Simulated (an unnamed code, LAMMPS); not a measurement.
# Glassy 29TiO2-71Al2O3 (mol %) (137 atoms) under strain, part 2 of 3

Aim: relax glassy 29TiO2-71Al2O3 (mol %) (137 atoms), then change its volume and shape to read moduli from the stress.

unnamed code; Kohn-Sham DFT, LDA, PAW (set soft_1), plane waves.

The cell: 9 Ti, 44 Al and 84 O. The quench rate of 100 K/ps far exceeds what a furnace or splat quench reaches. The network of bonds at the start is that of the classical potential that made the cell. Sampling is at Γ alone.

So far. Step 2 (Single point at the start): The r.m.s. force at the start is 1.0 eV/Å. Step 3 (Cell and atoms relaxed): The relaxation converged after 30 steps, with a largest force component of 0.014 eV/Å.

**4. Single point at the relaxed geometry**

One more single point at the end of the walk gives the fuller output and checks the residual forces.

Input file input.yaml:

```yaml
crystal:
  lattice:
    - [10.83056, -0.13883, -0.20998]
    - [-0.13883, 11.30083, 0.06601]
    - [-0.20998, 0.06601, 11.55803]
  atoms:
    - { symbol: Ti, position: [0.17165, 0.93968, 0.44939] }
    - { symbol: Ti, position: [0.78608, 0.6625, 0.02683] }
    - { symbol: Ti, position: [0.36484, 0.64233, 0.21145] }
    - { symbol: Ti, position: [0.2144, 0.96415, 0.07615] }
    - { symbol: Ti, position: [0.10231, 0.88067, 0.84313] }
    - { symbol: Ti, position: [0.93782, 0.05358, 0.62596] }
    [... 125 atom lines left out ...]
    - { symbol: O, position: [0.32067, 0.54506, 0.91088] }
    - { symbol: O, position: [0.81245, 0.11652, 0.7187] }
    - { symbol: O, position: [0.78034, 0.00992, 0.35788] }
    - { symbol: O, position: [0.41226, 0.21013, 0.40111] }
    - { symbol: O, position: [0.61504, 0.82766, 0.42558] }
    - { symbol: O, position: [0.60405, 0.23997, 0.02071] }
kpoints:
  mp_grid: { grid: [1, 1, 1] }
hamiltonian:
  xc: lda
  pseudopotentials: { kind: paw, paw: { folder: soft_1 }, xc_functional: pbe }
scf:
  occupations: { method: fixed }
output:
  forces: true
  stress: true
  populations: true
  dos:
    method: { smearing: { sigma: 0.08 } }
    de: 0.1
    projected: { site_lists: { Al: [Al], O: [O], Ti: [Ti] } }
  eigenvalues: true
  write_density: true
  write_potential: true
  volumetric_format: npy
```

Started as:

```console
dft run input.yaml --threads 4 --pin off --max-ram 8192MiB --backend cpu --events-out ev --progress --plain --runs-dir out
```

Numbers of over 12 decimals in the logs are rounded to 6 here.

The program printed:

```text
[...]
Crystal: 137 atoms, lattice volume = 1413.873 Å³
Basis set: ecut = 420 eV, 27603 PW (Γ)
Bands: 509, of which v1, the nominal top of the filled ones, is band 372 counted from 1 (371 counted from 0)
Symmetry: 1 space group operations
[...]
k-points: 1
[...]
SCF iter   1: F=—  HF=-91528.459676 eV  |F-HF|=—  |Δ(HF+E_count)|=         —  Δρ=1.30e-1  dr2=5.11e2  ethr=3.10e-3  ⟨swp⟩=4.0  Hψ=1684  notcnv=0  defer=127
[...]
SCF iter  17: F=-91456.602997 eV  HF=-91456.602997 eV  |F-HF|=2.03e-8  |Δ(HF+E_count)|=   5.24e-8  Δρ=1.83e-6  dr2=5.53e-8  ethr=1.34e-11  ⟨swp⟩=18.0  Hψ=4339  notcnv=0
SCF 1 converged in 17 iterations: F = -91456.602997 eV  dr2 = 5.53e-8
[...]
SCF converged after 17 iterations
Free energy (F): -91456.602997 eV
[...]
Internal energy: -91456.602997 eV  (E = F + TS)
E sigma→0 (E₀):  -91456.602997 eV
Fermi energy:    6.004274 eV
[...]
--- Forces (eV/Å), atoms counted from 1 ---
  atom   1  Ti     0.00151487     0.00188213    -0.00905468
  atom   2  Ti    -0.00134674     0.00452656     0.00681876
  atom   3  Ti     0.00312650    -0.00520429    -0.00132842
  atom   4  Ti     0.00456101     0.00988522    -0.00028400
  atom   5  Ti     0.01005266    -0.00507291    -0.00329989
  atom   6  Ti     0.00799050    -0.01118200    -0.00027036
  atom   7  Ti    -0.01030025     0.00551289     0.00478929
  atom   8  Ti    -0.00275674     0.00254459    -0.00230857
  atom   9  Ti    -0.00750817    -0.00635404    -0.00139196
  atom  10  Al    -0.00316494    -0.00159207    -0.00436392
  atom  11  Al    -0.00340049    -0.00343402     0.00031282
  atom  12  Al    -0.00147414     0.00000034    -0.00159582
  atom  13  Al    -0.00162225     0.00017269    -0.00471359
  atom  14  Al     0.00331613     0.00115105    -0.00029868
[...]
atom 136  O      0.00203488    -0.00050526    -0.00115820
  atom 137  O      0.00098311     0.00109147     0.00477349
  max |Σ_I F_I| component: 1.03e-4 eV/Å
--- Stress (GPa, compression-positive) ---
       -0.001354      -0.000219      -0.003582
       -0.000219      -0.003374      -0.008647
       -0.003582      -0.008647      -0.007823
  P = ⅓ Tr σ = -0.0042 GPa (-0.042 kbar)
--- Band table (eV) ---
[...]
--- Löwdin populations: 137 sites ---
  site symbol       q [e]
     0     Ti     10.5667
     1     Ti     10.6097
     2     Ti     10.5763
[...]
136      O      6.6339
  spilling = 0.007071 (of n_electrons = 744.000000)
```

Wall time 52 s (4 threads of Arm Neoverse V2, shared host); peak memory 2 GiB.

The run gave:

```
free energy                                      : -91456.6030 eV
free energy per atom                             : -667.5664 eV/atom
SCF cycles                                       : 17
pressure                                         : -0.004184 GPa
r.m.s. force component                           : 0.00306 eV/Å
longest force                                    : 0.01663 eV/Å
Fermi energy                                     : 6.004 eV
gap (highest filled to lowest empty level) : 2.826 eV
spilling of the projection                       : 0.007071
```

**5. Volume -3 %**

The relaxed cell is scaled evenly and the atoms are relaxed again; the stress at the end gives one point of P(V).

input.yaml, the sections that differ from step 4:

```yaml
crystal:
  lattice:
    - [10.72115, -0.13743, -0.20786]
    - [-0.13743, 11.18667, 0.06534]
    - [-0.20786, 0.06534, 11.44127]
  atoms:
    [... the 137 atom lines of step 4 ...]
output:
  forces: true
  eigenvalues: true
  stress: true
relax:
  f_tol: 0.05
  max_steps: 70
# kpoints, hamiltonian, scf: as in step 4
```

The program printed:

```text
Warning: output.stress: scf.convergence.dr2_threshold = 1e-7 eV (the SCF's general default) is looser than the 1.08e-8 eV advised for a printed stress (1e-10 eV for each atom of the cell: 137, of which 108 are counted). What an SCF threshold leaves in a stress goes as its square root, and in the free energy as the threshold itself, and one threshold admits the most on a small cell: [...]
[...]
Crystal: 137 atoms, lattice volume = 1371.455 Å³
Basis set: ecut = 420 eV, 26823 PW (Γ)
Bands: 509, of which v1, the nominal top of the filled ones, is band 372 counted from 1 (371 counted from 0)
Symmetry: 1 space group operations
[...]
k-points: 1
[...]
SCF iter   1: F=—  HF=-91529.614372 eV  |F-HF|=—  |Δ(HF+E_count)|=         —  Δρ=1.26e-1  dr2=4.13e2  ethr=3.10e-3  ⟨swp⟩=4.0  Hψ=1684  notcnv=0  defer=127
[...]
SCF iter  12: F=-91455.739034 eV  HF=-91455.739059 eV  |F-HF|=2.44e-5  |Δ(HF+E_count)|=   6.61e-6  Δρ=5.15e-5  dr2=4.02e-5  ethr=8.40e-9  ⟨swp⟩=15.0  Hψ=3274  notcnv=0
SCF 1 converged in 12 iterations: F = -91455.739034 eV  dr2 = 4.02e-5
[...]
relax step   1: F+E_penalty+E_count = -91455.73903422 eV  Δ(F+E_penalty+E_count) = +0.000e0 eV  max|allowed force component| = 4.396e-1 eV/Å  Δτ_max = 0.0000 Å  (12 SCF iters, dr2 threshold 6.25e-5 eV, accepted)
[...]
relax step   2: F+E_penalty+E_count = -91455.88404877 eV  Δ(F+E_penalty+E_count) = -1.450e-1 eV  max|allowed force component| = 2.698e-1 eV/Å  Δτ_max = 0.0269 Å  (7 SCF iters, dr2 threshold 1.21e-5 eV, accepted)
[...]
relax step   3: F+E_penalty+E_count = -91456.00053611 eV  Δ(F+E_penalty+E_count) = -1.165e-1 eV  max|allowed force component| = 1.332e-1 eV/Å  Δτ_max = 0.0410 Å  (8 SCF iters, dr2 threshold 4.55e-6 eV, accepted)
relax step   4: F+E_penalty+E_count = -91455.95990355 eV  Δ(F+E_penalty+E_count) = +4.063e-2 eV  max|allowed force component| = 5.042e-1 eV/Å  Δτ_max = 0.2000 Å  (9 SCF iters, dr2 threshold 4.32e-6 eV, rejected (line search))
relax step   5: F+E_penalty+E_count = -91456.04480829 eV  Δ(F+E_penalty+E_count) = -4.427e-2 eV  max|allowed force component| = 1.822e-1 eV/Å  Δτ_max = 0.0974 Å  (11 SCF iters, accepted)
relax step   6: F+E_penalty+E_count = -91456.03482491 eV  Δ(F+E_penalty+E_count) = +9.983e-3 eV  max|allowed force component| = 3.301e-1 eV/Å  Δτ_max = 0.0560 Å  (8 SCF iters, dr2 threshold 8.09e-6 eV, rejected (line search))
relax step   7: F+E_penalty+E_count = -91456.05267277 eV  Δ(F+E_penalty+E_count) = -7.864e-3 eV  max|allowed force component| = 1.586e-1 eV/Å  Δτ_max = 0.0145 Å  (10 SCF iters, accepted)
relax step   8: F+E_penalty+E_count = -91456.05857278 eV  Δ(F+E_penalty+E_count) = -5.900e-3 eV  max|allowed force component| = 2.775e-2 eV/Å  Δτ_max = 0.0199 Å  (6 SCF iters, dr2 threshold 1.91e-5 eV, accepted)
[...]
relax step   9: F+E_penalty+E_count = -91456.05858012 eV  Δ(F+E_penalty+E_count) = -7.348e-6 eV  max|allowed force component| = 2.621e-2 eV/Å  Δτ_max = 0.0000 Å  (5 SCF iters, accepted)
SCF converged after 5 iterations
Free energy (F): -91456.058580 eV
[...]
Internal energy: -91456.058580 eV  (E = F + TS)
E sigma→0 (E₀):  -91456.058580 eV
Fermi energy:    6.396670 eV
[...]
--- Forces (eV/Å), atoms counted from 1 ---
  atom   1  Ti    -0.01720516    -0.02130529     0.01145936
  atom   2  Ti     0.01003780     0.00866794     0.00800269
  atom   3  Ti    -0.01673716    -0.01761624     0.01662713
  atom   4  Ti     0.00378500    -0.00259029     0.01461237
  atom   5  Ti    -0.00316911    -0.02077253     0.00366353
  atom   6  Ti     0.00940363    -0.00913178    -0.00837327
  atom   7  Ti    -0.00939194    -0.01122399     0.00477626
  atom   8  Ti     0.00093981     0.01746215     0.00658908
  atom   9  Ti    -0.01162844     0.00208453    -0.01122665
  atom  10  Al    -0.00638205    -0.00080216     0.00115454
  atom  11  Al     0.01189470     0.00686634     0.00662829
  atom  12  Al     0.00298241    -0.00581252     0.00305700
  atom  13  Al    -0.00504067    -0.00561667    -0.00213255
  atom  14  Al    -0.00291121    -0.00679077    -0.01180460
[...]
atom 136  O      0.00155001     0.00169654     0.00472439
  atom 137  O      0.00201488     0.00409860     0.00001308
  max |Σ_I F_I| component: 6.67e-5 eV/Å
--- Stress (GPa, compression-positive) ---
        4.727153      -0.080572       0.073623
       -0.080572       4.212757       0.161665
        0.073623       0.161665       3.954669
  P = ⅓ Tr σ = 4.2982 GPa (42.982 kbar)
--- Band table (eV) ---
[...]
--- Relaxed structure (9 steps of the walk, 7 accepted, 0 SCFs on fresh bases) ---
  F+E_penalty+E_count = -91456.05858012 eV   max|allowed force component| = 2.621e-2 eV/Å
  atoms:
    - { symbol: Ti, position: [0.170220, 0.938554, 0.450651] }
    - { symbol: Ti, position: [0.784802, 0.664813, 0.023646] }
    - { symbol: Ti, position: [0.364396, 0.641493, 0.212319] }
    - { symbol: Ti, position: [0.216593, 0.965542, 0.077990] }
[...]
- { symbol: O, position: [0.606179, 0.238593, 0.022546] }
```

Wall time 4.1 min (4 threads); peak memory 2 GiB.

The program notes that the SCF threshold is loose for the stress.

The relaxation converged after 9 steps, 0.320 eV below its start, with a largest force component of 0.026 eV/Å.

Volume -3 %: the energy stands 0.544 eV above that of the reference, at a pressure of 4.30 GPa.

**6. Volume +3 %**

The relaxed cell is scaled to another volume.

input.yaml, the sections that differ from step 5:

```yaml
crystal:
  lattice:
    - [10.9378, -0.1402, -0.21206]
    - [-0.1402, 11.41273, 0.06666]
    - [-0.21206, 0.06666, 11.67247]
  atoms:
    [... the 137 atom lines of step 4 ...]
# kpoints, hamiltonian, scf, output, relax: as in step 5
```

The program printed:

```text
[...]
Crystal: 137 atoms, lattice volume = 1456.289 Å³
Basis set: ecut = 420 eV, 28469 PW (Γ)
Bands: 509, of which v1, the nominal top of the filled ones, is band 372 counted from 1 (371 counted from 0)
Symmetry: 1 space group operations
[...]
k-points: 1
[...]
SCF iter   1: F=—  HF=-91526.184870 eV  |F-HF|=—  |Δ(HF+E_count)|=         —  Δρ=1.34e-1  dr2=6.07e2  ethr=3.10e-3  ⟨swp⟩=4.0  Hψ=1672  notcnv=0  defer=127
[...]
SCF iter  12: F=—  HF=-91455.817151 eV  |F-HF|=—  |Δ(HF+E_count)|=   1.53e-5  Δρ=7.04e-5  dr2=8.60e-5  ethr=3.24e-8  ⟨swp⟩=2.0  Hψ=656  notcnv=0  defer=135
SCF iter  13: F=-91455.817145 eV  HF=-91455.817152 eV  |F-HF|=6.84e-6  |Δ(HF+E_count)|=   1.50e-6  Δρ=3.15e-5  dr2=1.72e-5  ethr=8.40e-9  ⟨swp⟩=15.0  Hψ=2919  notcnv=0
SCF 1 converged in 13 iterations: F = -91455.817145 eV  dr2 = 1.72e-5
[...]
relax step   1: F+E_penalty+E_count = -91455.81714540 eV  Δ(F+E_penalty+E_count) = +0.000e0 eV  max|allowed force component| = 3.963e-1 eV/Å  Δτ_max = 0.0000 Å  (13 SCF iters, dr2 threshold 6.25e-5 eV, accepted)
[...]
relax step   2: F+E_penalty+E_count = -91455.95077060 eV  Δ(F+E_penalty+E_count) = -1.336e-1 eV  max|allowed force component| = 2.304e-1 eV/Å  Δτ_max = 0.0284 Å  (7 SCF iters, dr2 threshold 9.82e-6 eV, accepted)
[...]
relax step   3: F+E_penalty+E_count = -91456.04530292 eV  Δ(F+E_penalty+E_count) = -9.453e-2 eV  max|allowed force component| = 1.139e-1 eV/Å  Δτ_max = 0.0379 Å  (8 SCF iters, dr2 threshold 3.32e-6 eV, accepted)
relax step   4: F+E_penalty+E_count = -91456.08991117 eV  Δ(F+E_penalty+E_count) = -4.461e-2 eV  max|allowed force component| = 2.405e-1 eV/Å  Δτ_max = 0.2000 Å  (9 SCF iters, dr2 threshold 3.17e-6 eV, accepted)
relax step   5: F+E_penalty+E_count = -91456.10696649 eV  Δ(F+E_penalty+E_count) = -1.706e-2 eV  max|allowed force component| = 1.250e-1 eV/Å  Δτ_max = 0.0482 Å  (7 SCF iters, dr2 threshold 1.41e-5 eV, accepted)
relax step   6: F+E_penalty+E_count = -91456.06478312 eV  Δ(F+E_penalty+E_count) = +4.218e-2 eV  max|allowed force component| = 3.697e-1 eV/Å  Δτ_max = 0.2000 Å  (9 SCF iters, dr2 threshold 4.23e-6 eV, rejected (line search))
relax step   7: F+E_penalty+E_count = -91456.11567769 eV  Δ(F+E_penalty+E_count) = -8.711e-3 eV  max|allowed force component| = 6.467e-2 eV/Å  Δτ_max = 0.0543 Å  (11 SCF iters, accepted)
[...]
relax step   8: F+E_penalty+E_count = -91456.11976460 eV  Δ(F+E_penalty+E_count) = -4.087e-3 eV  max|allowed force component| = 2.095e-2 eV/Å  Δτ_max = 0.0332 Å  (9 SCF iters, accepted)
SCF converged after 9 iterations
Free energy (F): -91456.119765 eV
[...]
Internal energy: -91456.119765 eV  (E = F + TS)
E sigma→0 (E₀):  -91456.119765 eV
Fermi energy:    5.658613 eV
[...]
Σ components = -91456.119765   (vs F -91456.119765, Δ=0.00e0)
--- Forces (eV/Å), atoms counted from 1 ---
  atom   1  Ti    -0.00913406     0.00653831     0.01334887
  atom   2  Ti     0.00048446     0.00254672    -0.01309611
  atom   3  Ti    -0.00430782    -0.00160840     0.00902096
  atom   4  Ti    -0.00343963    -0.00339267    -0.00447620
[...]
atom 137  O      0.00109618     0.00047830    -0.00543962
  max |Σ_I F_I| component: 5.80e-5 eV/Å
--- Stress (GPa, compression-positive) ---
       -3.842449       0.304826      -0.154369
        0.304826      -3.599460      -0.256331
       -0.154369      -0.256331      -3.354636
  P = ⅓ Tr σ = -3.5988 GPa (-35.988 kbar)
--- Band table (eV) ---
[...]
--- Relaxed structure (8 steps of the walk, 7 accepted, 0 SCFs on fresh bases) ---
  F+E_penalty+E_count = -91456.11976460 eV   max|allowed force component| = 2.095e-2 eV/Å
  atoms:
    - { symbol: Ti, position: [0.173389, 0.940675, 0.448057] }
    - { symbol: Ti, position: [0.788176, 0.660430, 0.029548] }
    - { symbol: Ti, position: [0.365904, 0.641986, 0.209235] }
    - { symbol: Ti, position: [0.212189, 0.963040, 0.073857] }
[...]
- { symbol: O, position: [0.602077, 0.240771, 0.019803] }
```

Run time: 4.1 min. Hardware: 4 threads; peak memory 2.1 GiB; 16 min of CPU time.

The relaxation converged after 8 steps, 0.303 eV below its start, with a largest force component of 0.021 eV/Å.

Volume +3 %: the energy stands 0.483 eV above that of the reference, at a pressure of -3.60 GPa.

**7. Volume -6 %**

The relaxed cell is scaled to another volume.

Input and log are left out; they have the form of those shown for this kind of step.

Run time: 3.7 min. Hardware: 4 threads of Arm Neoverse V2, shared host; peak memory 2 GiB.

The relaxation converged after 8 steps, 1.38 eV below its start, with a largest force component of 0.049 eV/Å.

Volume -6 %: the energy stands 2.30 eV above that of the reference, at a pressure of 8.89 GPa.

**8. Volume +6 %**

The relaxed cell is scaled to another volume.

input.yaml, the sections that differ from step 6:

```yaml
crystal:
  lattice:
    - [11.04298, -0.14155, -0.2141]
    - [-0.14155, 11.52247, 0.0673]
    - [-0.2141, 0.0673, 11.78472]
  atoms:
    [... the 137 atom lines of step 4 ...]
# kpoints, hamiltonian, scf, output, relax: as in step 6
```

The program printed:

```text
[...]
Crystal: 137 atoms, lattice volume = 1498.706 Å³
Basis set: ecut = 420 eV, 29293 PW (Γ)
Bands: 509, of which v1, the nominal top of the filled ones, is band 372 counted from 1 (371 counted from 0)
Symmetry: 1 space group operations
[...]
k-points: 1
[...]
SCF iter   1: F=—  HF=-91522.998531 eV  |F-HF|=—  |Δ(HF+E_count)|=         —  Δρ=1.34e-1  dr2=6.56e2  ethr=3.10e-3  ⟨swp⟩=4.0  Hψ=1672  notcnv=0  defer=127
[...]
SCF iter  12: F=—  HF=-91453.591553 eV  |F-HF|=—  |Δ(HF+E_count)|=   1.74e-5  Δρ=7.67e-5  dr2=1.09e-4  ethr=4.38e-8  ⟨swp⟩=2.0  Hψ=637  notcnv=0  defer=135
SCF iter  13: F=-91453.591545 eV  HF=-91453.591559 eV  |F-HF|=1.42e-5  |Δ(HF+E_count)|=   6.28e-6  Δρ=4.04e-5  dr2=2.94e-5  ethr=8.40e-9  ⟨swp⟩=14.0  Hψ=3186  notcnv=0
SCF 1 converged in 13 iterations: F = -91453.591545 eV  dr2 = 2.94e-5
[...]
relax step   1: F+E_penalty+E_count = -91453.59154503 eV  Δ(F+E_penalty+E_count) = +0.000e0 eV  max|allowed force component| = 7.493e-1 eV/Å  Δτ_max = 0.0000 Å  (13 SCF iters, dr2 threshold 6.25e-5 eV, accepted)
[...]
relax step   2: F+E_penalty+E_count = -91454.10818902 eV  Δ(F+E_penalty+E_count) = -5.166e-1 eV  max|allowed force component| = 4.339e-1 eV/Å  Δτ_max = 0.0587 Å  (7 SCF iters, dr2 threshold 3.51e-5 eV, accepted)
[...]
relax step   3: F+E_penalty+E_count = -91454.45679276 eV  Δ(F+E_penalty+E_count) = -3.486e-1 eV  max|allowed force component| = 2.370e-1 eV/Å  Δτ_max = 0.0737 Å  (8 SCF iters, dr2 threshold 1.18e-5 eV, accepted)
relax step   4: F+E_penalty+E_count = -91454.67599780 eV  Δ(F+E_penalty+E_count) = -2.192e-1 eV  max|allowed force component| = 2.138e-1 eV/Å  Δτ_max = 0.2000 Å  (8 SCF iters, dr2 threshold 1.68e-5 eV, accepted)
relax step   5: F+E_penalty+E_count = -91454.69414437 eV  Δ(F+E_penalty+E_count) = -1.815e-2 eV  max|allowed force component| = 2.760e-1 eV/Å  Δτ_max = 0.2000 Å  (9 SCF iters, dr2 threshold 1.36e-5 eV, accepted)
relax step   6: F+E_penalty+E_count = -91454.73247310 eV  Δ(F+E_penalty+E_count) = -3.833e-2 eV  max|allowed force component| = 1.893e-1 eV/Å  Δτ_max = 0.0764 Å  (7 SCF iters, dr2 threshold 6.20e-5 eV, accepted)
relax step   7: F+E_penalty+E_count = -91454.77642111 eV  Δ(F+E_penalty+E_count) = -4.395e-2 eV  max|allowed force component| = 1.414e-1 eV/Å  Δτ_max = 0.2000 Å  (8 SCF iters, dr2 threshold 1.68e-5 eV, accepted)
relax step   8: F+E_penalty+E_count = -91454.81584467 eV  Δ(F+E_penalty+E_count) = -3.942e-2 eV  max|allowed force component| = 1.341e-1 eV/Å  Δτ_max = 0.2000 Å  (8 SCF iters, dr2 threshold 9.39e-6 eV, accepted)
relax step   9: F+E_penalty+E_count = -91454.83543296 eV  Δ(F+E_penalty+E_count) = -1.959e-2 eV  max|allowed force component| = 1.689e-1 eV/Å  Δτ_max = 0.2000 Å  (8 SCF iters, dr2 threshold 1.00e-5 eV, accepted)
relax step  10: F+E_penalty+E_count = -91454.80421717 eV  Δ(F+E_penalty+E_count) = +3.122e-2 eV  max|allowed force component| = 3.352e-1 eV/Å  Δτ_max = 0.2000 Å  (8 SCF iters, dr2 threshold 2.57e-5 eV, rejected (line search))
relax step  11: F+E_penalty+E_count = -91454.84797840 eV  Δ(F+E_penalty+E_count) = -1.255e-2 eV  max|allowed force component| = 1.967e-1 eV/Å  Δτ_max = 0.0990 Å  (11 SCF iters, accepted)
relax step  12: F+E_penalty+E_count = -91454.82285169 eV  Δ(F+E_penalty+E_count) = +2.513e-2 eV  max|allowed force component| = 5.148e-1 eV/Å  Δτ_max = 0.0871 Å  (7 SCF iters, dr2 threshold 3.87e-5 eV, rejected (line search))
relax step  13: F+E_penalty+E_count = -91454.85527884 eV  Δ(F+E_penalty+E_count) = -7.300e-3 eV  max|allowed force component| = 1.328e-1 eV/Å  Δτ_max = 0.0419 Å  (11 SCF iters, accepted)
relax step  14: F+E_penalty+E_count = -91454.85982491 eV  Δ(F+E_penalty+E_count) = -4.546e-3 eV  max|allowed force component| = 3.006e-2 eV/Å  Δτ_max = 0.0157 Å  (7 SCF iters, dr2 threshold 8.04e-6 eV, accepted)
[...]
relax step  15: F+E_penalty+E_count = -91454.85982527 eV  Δ(F+E_penalty+E_count) = -3.583e-7 eV  max|allowed force component| = 3.006e-2 eV/Å  Δτ_max = 0.0000 Å  (4 SCF iters, accepted)
SCF converged after 4 iterations
Free energy (F): -91454.859825 eV
[...]
Internal energy: -91454.859825 eV  (E = F + TS)
E sigma→0 (E₀):  -91454.859825 eV
Fermi energy:    5.408052 eV
[...]
Σ components = -91454.859825   (vs F -91454.859825, Δ=0.00e0)
--- Forces (eV/Å), atoms counted from 1 ---
  atom   1  Ti    -0.00147573     0.00541698     0.01016408
  atom   2  Ti     0.00311754    -0.00442799    -0.00703118
  atom   3  Ti     0.00661349     0.01001691    -0.01686894
  atom   4  Ti     0.00002375    -0.02120987     0.00791337
[...]
atom 137  O     -0.00360676     0.00304942    -0.01726680
  max |Σ_I F_I| component: 1.60e-4 eV/Å
--- Stress (GPa, compression-positive) ---
       -6.654486       0.186096       0.006731
        0.186096      -6.408850      -0.482166
        0.006731      -0.482166      -5.724089
  P = ⅓ Tr σ = -6.2625 GPa (-62.625 kbar)
--- Band table (eV) ---
[...]
--- Relaxed structure (15 steps of the walk, 13 accepted, 0 SCFs on fresh bases) ---
  F+E_penalty+E_count = -91454.85982527 eV   max|allowed force component| = 3.006e-2 eV/Å
  atoms:
    - { symbol: Ti, position: [0.177011, 0.943537, 0.445058] }
    - { symbol: Ti, position: [0.790542, 0.653548, 0.034432] }
    - { symbol: Ti, position: [0.366561, 0.640281, 0.206922] }
    - { symbol: Ti, position: [0.213289, 0.961650, 0.072543] }
[...]
- { symbol: O, position: [0.602174, 0.241780, 0.018657] }
```

It took 7.5 min on 4 threads; peak memory 2.2 GiB.

The relaxation converged after 15 steps, 1.27 eV below its start, with a largest force component of 0.030 eV/Å.

Volume +6 %: the energy stands 1.74 eV above that of the reference, at a pressure of -6.26 GPa.

[end of part 2 of 3]

[Logs are printed without paths, hosts, clocks, repeated set-up lines and the standing remarks that a program may print on its own settings, such as how far it seeks lower states.]

[Hosts, paths, dates, database ids (printed as entryN), source tags and the programs' standing remarks are cut or masked in the printed files.]
